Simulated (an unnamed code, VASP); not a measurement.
# AsN: VASP beside the unnamed code

One calculation is typed for both programs; each brings its own data sets. How far apart do they land? Of the first pair: The structure shown is the start of the unnamed-code relaxation below; VASP solves that cell, so the two are compared at the walk's first step.

Method: plane waves, with VASP 6.6.1 beside it; RPBE, in the unnamed code.

## (1) The starting structure

The cell holds 2 atoms: 1 As and 1 N. Its edges and angles: a = 3.157 Å, b = 3.157 Å, c = 25.879 Å, α = 90.0°, β = 90.0°, γ = 60.0°. Vacuum lies along c. The height across the vacuum is the one that the program set for its solve, not the one typed.

Coordinates:

```cif
data_structure
_symmetry_space_group_name_H-M 'P 1'
_symmetry_Int_Tables_number 1
_cell_length_a 3.1569
_cell_length_b 3.1569
_cell_length_c 25.8793
_cell_angle_alpha 90.000
_cell_angle_beta 90.000
_cell_angle_gamma 60.000
_cell_volume 223.36
loop_
_atom_site_label
_atom_site_type_symbol
_atom_site_fract_x
_atom_site_fract_y
_atom_site_fract_z
_atom_site_occupancy
As1 As 0.66667 0.66667 0.35266 1
N2 N 0.00000 0.00000 0.31249 1
```

## (2) the unnamed code: relaxation, RPBE

The unnamed code runs on its default PAW (the set named soft_2) files.

The two programs are compared at the cell with which this relaxation starts, whose forces are those of its first step.

Contents of input.yaml:

```yaml
crystal:
  lattice:
    - [3.1569344921, -2.9e-09, 0.0]
    - [1.5784672485, 2.7339854668, 0.0]
    - [0.0, 0.0, 17.21363121]
  atoms:
    - { symbol: As, position: [0.6666666667, 0.6666666667, 0.53019821] }
    - { symbol: "N", position: [0.0, 0.0, 0.46980179] }
  periodic: [true, true, false]
kpoints:
  mp_grid: { grid: [8, 8, 1] }
scf:
  occupations: { method: fermi_dirac, width: 0.05 }
hamiltonian:
  xc: rpbe
output:
  forces: true
  stress: true
  write_density: true
  write_potential: true
  elf: true
  volumetric_format: npy
relax:
  f_tol: 0.02
  max_steps: 50
  cell: {}
```

Launch:

```
$ dft run input.yaml --threads 1 --pin off --max-ram 4096MiB --backend cpu --events-out ev --progress --plain --runs-dir out
```

Numbers of over 12 decimals in the logs are rounded to 6 here.

Output:

```text
Warning: crystal.periodic: the lattice vector that does not repeat stood 0.000° off the slab's normal, 17.214 Å along it as the deck builds it. The run solves the slab on a vector along the normal, 25.879 Å long, with every atom where it was (on the deck's vector they left 16.17 Å outside them, and the widest stretch free of ions among them is 1.04 Å). A fractional position that the run reports is one of the run's ce [...]
crystal.periodic: the lattice vector that does not repeat stood 0.000° off the slab's normal, 17.214 Å along it as the deck builds it. The run solves the slab on a vector along the normal, 25.879 Å long, with every atom where it was (on the deck's vector they left 16.17 Å outside them, and the widest stretch free of ions among them is 1.04 Å). A fractional position that the run reports is one of the run's cell, which [...]
Engine: dft, aarch64-unknown-linux-gnu
Pseudopotentials: kind: paw
Pseudopotential: As, paw, valence charge 15, recommended cutoff 420 eV (normal), As.paw
Pseudopotential: N, paw, valence charge 5, recommended cutoff 420 eV (normal), N.paw
Functional definition: RPBE
  parameter kappa = 0.804
  parameter beta = 0.066725
  exchange = rpbe_x(kappa = kappa, mu = beta*pi^2/3)
  correlation = pbe_c(beta = beta)
Crystal: 2 atoms, lattice volume = 223.364 Å³
Basis set: ecut = 420 eV, 4311 PW (Γ), exchange–correlation on 48×48×360 points (8 copies of the dense FFT grid, shifted against one another)
Bands: 14, of which v1, the nominal top of the filled ones, is band 10 counted from 1 (9 counted from 0)
Symmetry: 6 space group operations
Space group: P3m1 (ITA 156), of the structure as read, at distance tolerance 6.1e-5 Å
k-points: 10 of 64 (time reversal used)
Non-local potential: As, projectors of the file, l = 0: 2, l = 1: 2, l = 2: 3, l = 3: 1
Non-local potential: N, projectors of the file, l = 0: 2, l = 1: 2, l = 2: 1
PAW form: soft (Blöchl's): semilocal exchange-correlation on the pseudo side does not see the compensation charge
PAW frozen core: As, regenerated for the run's functional, and the local potential with it (the file was generated under x = pbe(κ = 0.804, μ = 0.219515), c = pbe(β = 0.066725))
PAW frozen core: N, regenerated for the run's functional, and the local potential with it (the file was generated under x = pbe(κ = 0.804, μ = 0.219515), c = pbe(β = 0.066725))
PAW one-centre angular grid: As, 590 points (default); XC on 64 Gauss nodes
PAW one-centre angular grid: N, 110 points (default); XC on 64 Gauss nodes
Initial density: superposition of atomic densities (neutral atoms: chi_scale 0, normalization atom), corrected by the library's trained network
Initial wavefunctions: pseudopotential atomic-orbital guess
Functional: x = rpbe, c = pbe(β = 0.066725)
SCF iter   1: F=—  HF=-5246.072073 eV  |F-HF|=—  |Δ(HF+E_count)|=         —  Δρ=2.43e-3  dr2=1.15e-2  ethr=1.77e-3  ⟨swp⟩=9.3  Hψ=1065  notcnv=0
[...]
iter 1 solved again at ethr=7.71e-7 eV; its pass at ethr=3.10e-3 eV (dr2=1.54e-4 eV) is discarded
SCF iter   1: F=—  HF=-5246.329430 eV  |F-HF|=—  |Δ(HF+E_count)|=         —  Δρ=1.10e-4  dr2=3.33e-6  ethr=7.71e-7  ⟨swp⟩=5.9  Hψ=1711  notcnv=0
preconditioner: auto → none  [insulator: Δε(μ)=2.009 eV  Ē_g=12.272 eV  σ=0.050 eV  W_gap=1.00  n_scr=14 (ndim 8)  ℏωp=8.3 eV  f_vac=0.812  D(μ)=0.00/eV (n_scr^D=0)  ε∞_Penn≈1.5]
SCF iter   2: F=—  HF=-5246.329446 eV  |F-HF|=—  |Δ(HF+E_count)|=   1.56e-5  Δρ=5.96e-5  dr2=4.87e-6  ethr=1.67e-8  ⟨swp⟩=2.9  Hψ=266  notcnv=0
SCF iter   3: F=—  HF=-5246.329449 eV  |F-HF|=—  |Δ(HF+E_count)|=   3.59e-6  Δρ=5.74e-5  dr2=1.43e-5  ethr=1.67e-8  ⟨swp⟩=3.3  Hψ=225  notcnv=0  recentre
SCF iter   4: F=—  HF=-5246.329448 eV  |F-HF|=—  |Δ(HF+E_count)|=   1.33e-6  Δρ=1.13e-5  dr2=4.99e-8  ethr=1.67e-8  ⟨swp⟩=2.5  Hψ=195  notcnv=0
SCF iter   5: F=—  HF=-5246.329454 eV  |F-HF|=—  |Δ(HF+E_count)|=   6.21e-6  Δρ=2.32e-6  dr2=3.66e-9  ethr=2.49e-10  ⟨swp⟩=3.9  Hψ=306  notcnv=0
SCF iter   6: F=—  HF=-5246.329454 eV  |F-HF|=—  |Δ(HF+E_count)|=   5.14e-9  Δρ=6.97e-7  dr2=9.22e-10  ethr=1.83e-11  ⟨swp⟩=2.7  Hψ=260  notcnv=0
SCF iter   7: F=—  HF=-5246.329454 eV  |F-HF|=—  |Δ(HF+E_count)|=  7.89e-10  Δρ=2.61e-7  dr2=9.19e-11  ethr=4.61e-12  ⟨swp⟩=2.4  Hψ=252  notcnv=0
SCF iter   8: F=-5246.329454 eV  HF=-5246.329454 eV  |F-HF|=0.00e0  |Δ(HF+E_count)|=  2.64e-11  Δρ=8.12e-8  dr2=9.68e-12  ethr=1.00e-12  ⟨swp⟩=11.5  Hψ=980  notcnv=0
SCF 6 converged in 8 iterations: F = -5246.329454 eV  dr2 = 9.68e-12
relax step   6: F+E_penalty+E_count = -5246.32945401 eV  Δ(F+E_penalty+E_count) = +2.953e-3 eV  max|allowed force component| = 3.679e-4 eV/Å  Δτ_max = 0.0000 Å  P = -0.096 N/m  Ω = 200.511 Å³  fix = [c, alpha, beta]  reactions: c -0.000 N/m  stress off target by 9.60e-2 N/m on what of the cell is left free  SCF on the basis re-selected at this cell (its energy is not comparable with the rows above)  (8 SCF iters)
[...]
relax step   7: F+E_penalty+E_count = -5246.32956584 eV  Δ(F+E_penalty+E_count) = -1.118e-4 eV  max|allowed force component| = 1.428e-3 eV/Å  Δτ_max = 0.0003 Å  P = -0.004 N/m  Ω = 200.207 Å³  energy of the carried Pulay correction = +7.564e-5 eV  fix = [c, alpha, beta]  reactions: c -0.000 N/m  (5 SCF iters, dr2 threshold 1.89e-8 eV, accepted)
[...]
relax step   8: F+E_penalty+E_count = -5246.32949786 eV  Δ(F+E_penalty+E_count) = +6.797e-5 eV  max|allowed force component| = 1.448e-3 eV/Å  Δτ_max = 0.0000 Å  P = -0.005 N/m  Ω = 200.207 Å³  fix = [c, alpha, beta]  reactions: c -0.000 N/m  stress off target by 5.49e-3 N/m on what of the cell is left free  SCF on the basis re-selected at this cell (its energy is not comparable with the rows above)  (6 SCF iters)
basis re-selected at this cell: Δ(F+E_penalty+E_count) = +6.797e-5 eV, ΔP = -0.001 N/m vs the last step (what re-selecting the basis moved, of the pressure what is left beyond the Pulay correction that the steps carried, after the strain that the cell walked since its last selection, with what the two solves' SCF thresholds leave and, on support functions, any second-order correction that the steps lacked; it is no m [...]
SCF converged after 6 iterations
Free energy (F): -5246.329498 eV
Harris-Foulkes:  -5246.329498 eV  (|F-HF|=6.37e-12)
Internal energy: -5246.329498 eV  (E = F + TS)
E sigma→0 (E₀):  -5246.329498 eV
Fermi energy:    -5.486844 eV
--- Per-component energies (eV) ---
  E_band       = -551.304011
  E_kinetic    = 229.125382
  E_local      = -28601.577808  (includes V_loc(G=0)·N_el)
  E_nonlocal   = -625.341535
  E_hartree    = 14192.686543
  E_xc         = -138.440430
  E_vxc        = -153.969793  (∫ρ·V_xc dr)
  E_paw        = -1969.079921  (= ΣΔE_a)
  E_vpaw       = 215.086488  (= ΣTr[D̂ρ^β])
  E_aug_tail   = 0.000093  (compensation charges beyond the density's cutoff)
  E_ewald      = 11666.550625
  E_core_change = -0.252446  (= ΣΔE_core)
  E_smearing   = -0.000000  (= −TS)
  E_closure    = -0.000000  (closes the sum)
  Σ components = -5246.329498   (vs F -5246.329498, Δ=0.00e0)
--- Forces (eV/Å), atoms counted from 1 ---
  atom   1  As     0.00000000    -0.00000000    -0.00144937
  atom   2  N      0.00000000    -0.00000000     0.00144674
  max |Σ_I F_I| component: 2.63e-6 eV/Å
--- 2D stress c σ (N/m, compression-positive) ---
       -0.005487      -0.000000       0.000000
       -0.000000      -0.005487       0.000000
        0.000000       0.000000      -0.000000
  P = ½ c Tr σ = -0.0055 N/m
--- Band table (eV; the first three rows and the last of 10) ---
  k-point 0: bands = [... 6 lower, -14.1452, -8.0111, -8.0111, -6.8496, -4.0173, -1.2990 (-1.3055°), -0.2615, -0.2053]
  k-point 1: bands = [... 6 lower, -14.0461, -9.3914, -8.3446, -6.6728, -3.0985, -1.2103 (-1.2108°), -0.8271, 0.0646]
  k-point 2: bands = [... 6 lower, -14.2944, -10.9940, -9.0296, -6.5347, -3.4738, -1.2042 (-1.2042°), 0.2246, 0.4298]
  k-point 9: bands = [... 6 lower, -16.6587, -12.5490, -9.0785, -7.7303, -3.6423, -1.1698, 0.7469, 4.0006]
  ° read free of the cell's end (the report's vacuum.weakly_bound_levels)
--- Relaxed structure (6 steps of the walk, 6 accepted, 2 SCFs on fresh bases) ---
  F+E_penalty+E_count = -5246.32949786 eV   max|allowed force component| = 1.448e-3 eV/Å   (the final SCF, on the basis selected at the relaxed cell)
  cell:  # Å, volume = 200.2070 Å³
    - [2.988809, -2.711956031683429e-9, 0]
    - [1.494405, 2.588385, 0]
    - [0, 0, 25.879283]
  atoms:
    - { symbol: As, position: [0.666667, 0.666667, 0.351054] }
    - { symbol: N, position: [1.7243445236561624e-17, 2.8170458543833037e-19, 0.314097] }
```

Elapsed: 27 s, on 1 thread of Arm Neoverse V1, shared host; peak memory 0.39 GiB.

## (3) VASP: single point, RPBE, start cell, pair 1

The same cell, functional, mesh and smearing now go to VASP, with its own data sets.

Lines of VASP's logs that name or quote its potential files are left out.

Contents of INCAR:

```
SYSTEM = AsN
PREC = Accurate
ENCUT = 520
EDIFF = 1E-06
NELM = 120
ISMEAR = -1
SIGMA = 0.05
LREAL = .FALSE.
ALGO = Normal
GGA = RP
NBANDS = 11
LORBIT = 11
LWAVE = .FALSE.
LCHARG = .FALSE.
ISIF = 2
LDIPOL = .TRUE.
IDIPOL = 3
DIPOL = 0.5 0.5 0.333
LVHAR = .TRUE.
LASPH = .TRUE.
GGA_COMPAT = .FALSE.
EFERMI = MIDGAP
NELMDL = -8
```

Contents of POSCAR:

```
AsN
1.0
    3.1569340000      0.0000000000      0.0000000000
    1.5784670000      2.7339850000      0.0000000000
    0.0000000000      0.0000000000     25.8792830000
As N
1 1
Direct
    0.6666666057      0.6666667886      0.3526618570
    0.9999999390      0.0000001219      0.3124891443
```

Contents of KPOINTS:

```
Automatic mesh
0
Gamma
8 8 1
0 0 0
```

The projector-augmented-wave data sets are As and N (PBE family, release 64).

Launch:

```
$ mpirun -np 1 vasp_std
```

Output:

```text
[banner, memory and clock lines left out]
running    1 mpi-ranks, on    1 nodes
 distrk:  each k-point on    1 cores,    1 groups
 distr:  one band on    1 cores,    1 groups

 POSCAR found type information on POSCAR AsN
 POSCAR found :  2 types and       2 ions
|                                                                             |
|               ----> ADVICE to this user running VASP <----                  |
|                                                                             |
|     You enforced a specific xc type in the INCAR file but a different       |
|     [... a line on the potential file left out ...]
|     I HOPE YOU KNOW WHAT YOU ARE DOING!                                     |
|                                                                             |

 LDA part: xc-table for (Slater+PW92), standard interpolation
 POSCAR, INCAR and KPOINTS ok, starting setup
 FFT: planning ... GRIDC
 FFT: planning ... GRID_SOFT
 FFT: planning ... GRID
 WAVECAR not read
 entering main loop
       N       E                     dE             d eps       ncg     rms          rms(c)
DAV:   1     0.760493764406E+02    0.76049E+02   -0.31167E+03   220   0.608E+02
DAV:   2    -0.237597504147E+01   -0.78425E+02   -0.67887E+02   379   0.107E+02
DAV:   3    -0.122719476779E+02   -0.98960E+01   -0.98459E+01   309   0.566E+01
DAV:   4    -0.124471103823E+02   -0.17516E+00   -0.17507E+00   326   0.897E+00
DAV:   5    -0.124480216495E+02   -0.91127E-03   -0.91126E-03   314   0.467E-01
DAV:   6    -0.124480257284E+02   -0.40789E-05   -0.40788E-05   322   0.234E-02
DAV:   7    -0.124480257430E+02   -0.14663E-07   -0.14656E-07   352   0.122E-03
DAV:   8    -0.124480257430E+02   -0.70486E-11    0.40576E-12   289   0.330E-05    0.781E+00
DAV:   9    -0.114152705422E+02    0.10328E+01   -0.29811E+01   300   0.230E+01    0.546E+00
DAV:  10    -0.108684628117E+02    0.54681E+00   -0.53170E+00   293   0.986E+00    0.215E+00
DAV:  11    -0.108562684581E+02    0.12194E-01   -0.32725E-01   312   0.399E+00    0.313E-01
DAV:  12    -0.108580568579E+02   -0.17884E-02   -0.69183E-03   297   0.595E-01    0.240E-01
DAV:  13    -0.108589769698E+02   -0.92011E-03   -0.46264E-03   321   0.413E-01    0.662E-02
DAV:  14    -0.108591504892E+02   -0.17352E-03   -0.50643E-04   292   0.139E-01    0.326E-02
DAV:  15    -0.108592756111E+02   -0.12512E-03   -0.11960E-04   258   0.670E-02    0.140E-02
DAV:  16    -0.108595491914E+02   -0.27358E-03   -0.95349E-05   261   0.500E-02    0.750E-03
DAV:  17    -0.108597814972E+02   -0.23231E-03   -0.95603E-05   294   0.374E-02    0.399E-03
DAV:  18    -0.108598452859E+02   -0.63789E-04   -0.13924E-05   305   0.132E-02    0.176E-03
DAV:  19    -0.108598797194E+02   -0.34434E-04   -0.60893E-06   280   0.834E-03    0.124E-03
DAV:  20    -0.108598940850E+02   -0.14366E-04   -0.52991E-07   289   0.297E-03    0.995E-04
DAV:  21    -0.108599000211E+02   -0.59361E-05   -0.30329E-07   268   0.199E-03    0.519E-04
DAV:  22    -0.108599025641E+02   -0.25430E-05   -0.10285E-07   252   0.111E-03    0.279E-04
DAV:  23    -0.108599036133E+02   -0.10492E-05   -0.29934E-08   219   0.672E-04    0.184E-04
DAV:  24    -0.108599039379E+02   -0.32462E-06   -0.10194E-08   220   0.341E-04
   1 F= -.10859904E+02 E0= -.10859904E+02  d E =-.159163E-07
```

(Continued in part 2 of 2.)

[Lines on the potential files, build, host, timing and source positions are cut from VASP's logs without a mark.]

[Logs are printed without paths, hosts, clocks, repeated set-up lines and the standing remarks that a program may print on its own settings, such as how far it seeks lower states.]

[Hosts, paths, dates, database ids (printed as entryN), source tags and the programs' standing remarks are cut or masked in the printed files.]

[VASP runs that did not converge can be left out without a line of their own.]
